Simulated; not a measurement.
# CuAgBr2F, from a guessed structure to a relaxed one, part 2 of 2

This structure for CuAgBr2F is made up. Its elements were placed in a known structure type with a cell scaled to their sizes. What cell does the guess relax to, and how far off was it?

DFT, PBEsol, plane-wave PAW, files of the set soft_1, scalar-relativistic, ferromagnetic start, cell and ions relaxed at zero pressure; PAW set soft_1 (the session's first sound run).

So far: Set-up; Relaxation of the guess. The relaxed cell has a, b, c = 3.814, 8.166, 7.680 Å (conventional setting).

## 3. Bands of the relaxed cell

With the geometry fixed, one more self-consistent run, with a narrower smearing and the mesh shown in its input, gives the bands, and its pressure, and its forces where symmetry allows any, show how far the geometry depends on these settings.

This step: DFT, PBEsol, plane-wave PAW, files of the set soft_1, scalar-relativistic, no spin, bands and density of states at the relaxed cell; PAW set soft_1.

input.yaml reads:

```yaml
crystal:
  lattice:
    - [3.8140901763, 0.0, 0.0]
    - [0.0, 4.0830330173, 3.8402418423]
    - [0.0, -4.0830330173, 3.8402418423]
  atoms:
    - { symbol: Ag, position: [0.5, 0.1543436211, 0.1543436211] }
    - { symbol: Br, position: [0.0, 0.3531165857, 0.9186783361] }
    - { symbol: Br, position: [0.0, 0.9186783361, 0.3531165857] }
    - { symbol: Cu, position: [0.0, 0.5389713137, 0.5389713137] }
    - { symbol: F, position: [0.5, 0.5115901434, 0.5115901434] }
kpoints:
  mp_grid: { grid: [8, 6, 6] }
  band_path:
    path:
      - [[0.0, 0.0, 0.0], [0.0, 0.47115226, 0.47115226], [0.0, 0.0, 0.5], [0.5, 0.0, 0.5], [0.5, 0.47115226, 0.47115226], [0.5, 0.0, 0.0], [0.0, 0.0, 0.0], [0.0, -0.5, 0.5], [0.0, -0.47115226, 0.52884774], [0.5, -0.47115226, 0.52884774], [0.5, -0.5, 0.5], [0.0, -0.5, 0.5]]
      - [[0.5, 0.0, 0.0], [0.5, -0.5, 0.5]]
    npoints: 6
scf:
  occupations: { method: fermi_dirac, width: 0.03 }
  n_extra_bands: 9
hamiltonian:
  xc: pbesol
  pseudopotentials: { kind: paw, paw: { folder: soft_1 }, xc_functional: pbe }
output:
  forces: true
  stress: true
  write_bands: true
  dos: { projected: true }
  write_density: true
  write_potential: true
  elf: true
  volumetric_format: npy
```

Launch:

```
$ dft run input.yaml --threads 4 --pin off --max-ram 8192MiB --backend cpu --events-out ev --progress --plain --runs-dir out
```

Numbers of over 12 decimals in the logs are rounded to 6 here.

The program printed:

```text
[...]
Crystal: 5 atoms, lattice volume = 119.609 Å³
Basis set: ecut = 420 eV, 2353 PW (Γ), exchange–correlation on 54×80×80 points (8 copies of the dense FFT grid, shifted against one another)
Bands: 39, of which v1, the nominal top of the filled ones, is band 30 counted from 1 (29 counted from 0)
Symmetry: 4 space group operations
[...]
k-points: 65 of 288 (time reversal used)
[...]
SCF iter   1: F=—  HF=-20391.856909 eV  |F-HF|=—  |Δ(HF+E_count)|=         —  Δρ=2.02e-1  dr2=5.23e1  ethr=3.10e-3  ⟨swp⟩=6.8  Hψ=11207  notcnv=0
[...]
SCF iter  13: F=-20384.500366 eV  HF=-20384.500366 eV  |F-HF|=1.24e-8  |Δ(HF+E_count)|=   2.49e-8  Δρ=3.37e-6  dr2=1.52e-8  ethr=1.69e-10  ⟨swp⟩=15.5  Hψ=19151  notcnv=0
SCF 1 converged in 13 iterations: F = -20384.500366 eV  dr2 = 1.52e-8
[...]
NSCF: frozen V_eff on 74 k-points
SCF converged after 13 iterations
Free energy (F): -20384.500366 eV
[...]
Internal energy: -20384.491923 eV  (E = F + TS)
E sigma→0 (E₀):  -20384.496145 eV
Entropy (-TS):   -0.008443 eV (-1.689 meV/atom)
Fermi energy:    4.820002 eV
[...]
--- Forces (eV/Å), atoms counted from 1 ---
  atom   1  Ag     0.00000000     0.00000000    -0.00309744
  atom   2  Br     0.00000000     0.01552411    -0.00000710
  atom   3  Br     0.00000000    -0.01552411    -0.00000710
  atom   4  Cu     0.00000000     0.00000000     0.01633029
  atom   5  F      0.00000000     0.00000000    -0.01326595
  max |Σ_I F_I| component: 4.73e-5 eV/Å
--- Stress (GPa, compression-positive) ---
        0.050986       0.000000       0.000000
        0.000000       0.053519       0.000000
        0.000000       0.000000       0.011829
  P = ⅓ Tr σ = 0.0388 GPa (0.388 kbar)
--- Band table (eV; the first three rows and the last of 65) ---
  k-point 0: bands = [... 26 lower, 3.5281, 3.8466, 4.0193, 5.0583, 6.3668, 8.4958, 11.0284, 11.7392, ... 5 higher]
  k-point 1: bands = [... 26 lower, 3.5078, 3.7983, 4.0030, 5.0206, 6.7428, 8.6863, 11.0332, 11.4512, ... 5 higher]
  k-point 2: bands = [... 26 lower, 3.4745, 3.6830, 3.9893, 4.9392, 7.6193, 9.0868, 10.8246, 11.2679, ... 5 higher]
  k-point 64: bands = [... 26 lower, 3.7093, 3.7871, 4.5545, 4.8899, 8.2684, 9.3540, 10.2525, 11.9351, ... 5 higher]
```

The job ended after 17 s (4 threads of Arm Neoverse V1, shared host; peak memory 0.62 GiB; 68 s of CPU time).

The column dr2 measures how far the density is from self-consistency, as an energy; F and HF (Harris–Foulkes) agree once it is small.

Numbers from this step:

- free energy: -20384.5004 eV
- energy at zero smearing: -20384.4961 eV
- smearing term TS: 0.008443 eV
- Fermi energy: 4.820 eV
- pressure: 0.03878 GPa

From bands.tsv, the bands that come nearest the Fermi level along the path, at its corners, in eV from the Fermi level:

| point | band 26 | band 27 | band 28 | band 29 | band 30 | band 31 | band 32 | band 33 |
| --- | --- | --- | --- | --- | --- | --- | --- | --- |
| Γ | -1.53 | -1.29 | -0.97 | -0.80 | 0.24 | 1.55 | 3.68 | 6.21 |
| X | -1.42 | -1.28 | -1.15 | -0.80 | 0.15 | 3.56 | 5.27 | 5.56 |
| S | -1.44 | -1.37 | -1.19 | -0.83 | 0.07 | 3.50 | 4.24 | 5.99 |
| R | -1.37 | -1.11 | -1.10 | -1.02 | 0.68 | 4.36 | 5.04 | 5.59 |
| A | -1.33 | -1.11 | -1.03 | -0.26 | 0.07 | 3.45 | 4.55 | 5.43 |
| Z | -1.09 | -1.02 | -0.94 | -0.38 | -0.31 | 4.48 | 4.64 | 5.55 |
| Γ | -1.53 | -1.29 | -0.97 | -0.80 | 0.24 | 1.55 | 3.68 | 6.21 |
| Y | -1.41 | -1.27 | -1.15 | -0.80 | 0.15 | 3.58 | 5.28 | 5.55 |
| X1 | -1.42 | -1.28 | -1.15 | -0.80 | 0.15 | 3.56 | 5.27 | 5.56 |
| A1 | -1.33 | -1.11 | -1.03 | -0.26 | 0.07 | 3.45 | 4.55 | 5.43 |
| T | -1.32 | -1.11 | -1.03 | -0.27 | 0.07 | 3.45 | 4.53 | 5.43 |
| Y | -1.41 | -1.27 | -1.15 | -0.80 | 0.15 | 3.58 | 5.28 | 5.55 |
| Z | -1.09 | -1.02 | -0.94 | -0.38 | -0.31 | 4.48 | 4.64 | 5.55 |
| T | -1.32 | -1.11 | -1.03 | -0.27 | 0.07 | 3.45 | 4.53 | 5.43 |

ELF in the bc plane of the cell as run, not the conventional one, at fractional x = 0.000, with atoms of Br and Cu within 0.2 Å of it. It is the smooth field of the valence electrons, not physical close to the nuclei.

Values, 16 rows by 16 columns, each cell a mean:
```
0.07 0.32 0.69 0.85 0.61 0.05 0.13 0.72 0.90 0.79 0.45 0.08 0.01 0.01 0.02 0.02
0.12 0.48 0.78 0.88 0.65 0.08 0.14 0.70 0.86 0.72 0.38 0.09 0.02 0.00 0.01 0.02
0.11 0.46 0.77 0.89 0.85 0.60 0.63 0.82 0.75 0.49 0.21 0.08 0.03 0.01 0.00 0.01
0.04 0.23 0.60 0.81 0.86 0.86 0.82 0.68 0.42 0.21 0.14 0.10 0.06 0.03 0.02 0.01
0.03 0.05 0.22 0.51 0.67 0.65 0.48 0.26 0.16 0.16 0.17 0.15 0.10 0.08 0.09 0.08
0.28 0.09 0.05 0.12 0.24 0.23 0.16 0.14 0.16 0.17 0.18 0.17 0.14 0.21 0.38 0.45
0.74 0.48 0.16 0.05 0.08 0.12 0.15 0.20 0.51 0.46 0.17 0.16 0.21 0.49 0.72 0.79
0.89 0.79 0.45 0.11 0.06 0.12 0.17 0.22 0.57 0.51 0.16 0.16 0.42 0.75 0.86 0.90
0.89 0.86 0.63 0.20 0.05 0.11 0.17 0.18 0.22 0.20 0.14 0.26 0.68 0.82 0.70 0.72
0.69 0.85 0.65 0.25 0.06 0.08 0.14 0.17 0.17 0.15 0.16 0.48 0.82 0.63 0.14 0.13
0.60 0.79 0.56 0.20 0.06 0.05 0.08 0.11 0.12 0.12 0.23 0.65 0.86 0.60 0.08 0.05
0.78 0.69 0.37 0.12 0.06 0.06 0.06 0.05 0.06 0.08 0.24 0.67 0.86 0.85 0.65 0.61
0.73 0.45 0.17 0.09 0.12 0.20 0.25 0.20 0.11 0.05 0.12 0.51 0.81 0.89 0.88 0.85
0.44 0.18 0.10 0.17 0.37 0.56 0.65 0.63 0.45 0.16 0.05 0.22 0.60 0.77 0.78 0.69
0.14 0.08 0.18 0.45 0.69 0.79 0.85 0.86 0.79 0.48 0.09 0.05 0.23 0.46 0.48 0.32
0.05 0.14 0.44 0.73 0.78 0.60 0.69 0.89 0.89 0.74 0.28 0.03 0.04 0.11 0.12 0.07
```
Columns run along b (5.6 Å), rows up along c (5.6 Å). Atoms in or near the plane, at fractional coordinates: Br at (0.35, 0.92), Br at (0.92, 0.35), Cu at (0.54, 0.54).

Electrostatic potential energy in the bc plane of the cell as run, not the conventional one, at fractional x = 0.000, with atoms of Br and Cu within 0.2 Å of it. With pseudopotentials it is smooth inside the atoms' cores, unlike the true potential.

Ten even steps from '_' (-63 eV) to '@' (10 eV), each cell a mean:
```
@@@@@@**::____::##@@@@@@@@@@@@@@
@@@@@@**::____::##@@@@@@@@@@@@@@
@@@@@@%%==::::++%%@@@@@@@@@@@@@@
@@@@@@@@%%**##%%@@@@@@@@@@@@@@@@
@@@@@@@@@@@@%%%%####%%@@@@@@@@@@
@@@@@@@@@@@@%%++----**%%@@@@@@@@
@@@@@@@@@@@@##::____--##@@@@@@@@
%%@@@@@@@@@@**::____--##@@%%####
++%%@@@@@@@@%%==::::++%%%%++::::
::##@@@@@@@@@@%%**##%%%%##::____
::##@@@@@@@@@@@@@@@@@@@@**::____
++%%@@@@@@@@@@@@@@@@@@@@%%==::::
%%@@@@@@@@@@@@@@@@@@@@@@@@%%****
@@@@@@@@@@@@@@@@@@@@@@@@@@@@@@@@
@@@@@@@@%%####%%@@@@@@@@@@@@@@@@
@@@@@@%%++::::++%%@@@@@@@@@@@@@@
```
Columns run along b (5.6 Å; values clipped at the 3rd and 97th percentile), rows up along c (5.6 Å). Atoms in or near the plane, at fractional coordinates: Br at (0.35, 0.92), Br at (0.92, 0.35), Cu at (0.54, 0.54).

Valence density in the bc plane of the cell as run, not the conventional one, at fractional x = 0.000, with atoms of Br and Cu within 0.2 Å of it. It is the smooth field of the valence electrons, not physical close to the nuclei.

Values in e/Å³, 16 rows by 16 columns, each cell a mean:
```
 0  0  0  1  1  0  0  1  1  0  0  0  0  0  0  0
 0  0  0  1  1  0  0  1  1  0  0  0  0  0  0  0
 0  0  0  1  1  1  1  1  1  0  0  0  0  0  0  0
 0  0  0  0  1  1  1  1  0  0  0  0  0  0  0  0
 0  0  0  0  0  0  0  0  1  1  0  0  0  0  0  0
 0  0  0  0  0  0  0  2  5  5  1  0  0  0  0  0
 0  0  0  0  0  0  1  8 36 33  5  1  0  0  0  0
 1  0  0  0  0  0  1 10 44 36  5  1  0  1  1  1
 1  1  0  0  0  0  0  3 10  8  2  0  1  1  1  1
 1  1  0  0  0  0  0  0  1  1  0  0  1  1  0  0
 1  1  0  0  0  0  0  0  0  0  0  0  1  1  0  0
 1  0  0  0  0  0  0  0  0  0  0  0  1  1  1  1
 1  0  0  0  0  0  0  0  0  0  0  0  0  1  1  1
 0  0  0  0  0  0  0  0  0  0  0  0  0  0  0  0
 0  0  0  0  0  1  1  1  0  0  0  0  0  0  0  0
 0  0  0  1  1  1  1  1  1  0  0  0  0  0  0  0
```
Columns run along b (5.6 Å), rows up along c (5.6 Å). Atoms in or near the plane, at fractional coordinates: Br at (0.35, 0.92), Br at (0.92, 0.35), Cu at (0.54, 0.54).

## 4. Summary of results

```json
{
 "space group, relaxed": "Amm2",
 "conventional cell": "a = 3.814, b = 8.166, c = 7.680 Å; α = 90.0°, β = 90.0°, γ = 90.0°",
 "volume per atom": "23.92 Å³ (guess 20.06)",
 "total moment": "0.00 μB in the cell of 5 atoms"
}
```

What this shows: CuAgBr2F relaxes to Amm2 with a = 3.814, b = 8.166 and c = 7.680 Å. The guessed volume was 16 % too small. The space group Amm2 was held in the relaxation, so the end point is a stationary structure within it and may be a saddle against distortions or other arrangements. The moments died out from this one start and weren't seeded again at the relaxed cell. Bands cross the Fermi level, so it is a metal or semimetal at this level. The electron count is odd, which forces that without spin polarisation or a larger cell. On the 8×6×6 mesh with the narrower smearing (relaxed on 6×6×6) the largest force component is 0.016 eV/Å and the largest stress component is 0.054 GPa, against the relaxation's thresholds of 0.015 eV/Å and 0.05 GPa. The cutoff wasn't tested. A vector of the cell changed its length by 21 %, so the starting arrangement is largely lost and the mesh was laid for another shape. No dispersion term is used, so weakly bound directions may come out too long. Nothing here tests whether the compound is stable against decomposition.

[Logs are printed without paths, hosts, clocks, repeated set-up lines and the standing remarks that a program may print on its own settings, such as how far it seeks lower states.]

[Hosts, paths, dates, database ids (printed as entryN), source tags and the programs' standing remarks are cut or masked in the printed files.]
